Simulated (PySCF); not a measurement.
Gas-phase reaction: 2 BH2F + 2 H = B2H6 + F2

Method: PySCF energies plus ideal-gas RRHO corrections (1 bar). † marks an energy on the PBE0/def2-TZVP geometry and frequencies; other levels use their own. CCSD(T) freezes the core. Open shells (unrestricted): H (multiplicity 2); the rest are closed-shell singlets. BH2F: computed as isolated molecules; such fragments, hydroxides, amides, oligomers or adducts are transient or little studied in the gas. CCSD(T) isn't extrapolated to the basis-set limit.

```csv
level,"ΔH°(298 K), kJ"
CCSD(T)/def2-SVP†,255
PBE/def2-SVP,199
PBE/def2-TZVP†,?
r2SCAN/def2-TZVP†,204
LDA/def2-TZVP†,?
```

Q: Some entries are withheld; supply them.

A: 
- PBE/def2-TZVP†, ΔH°(298 K), kJ: 182
- LDA/def2-TZVP†, ΔH°(298 K), kJ: 124
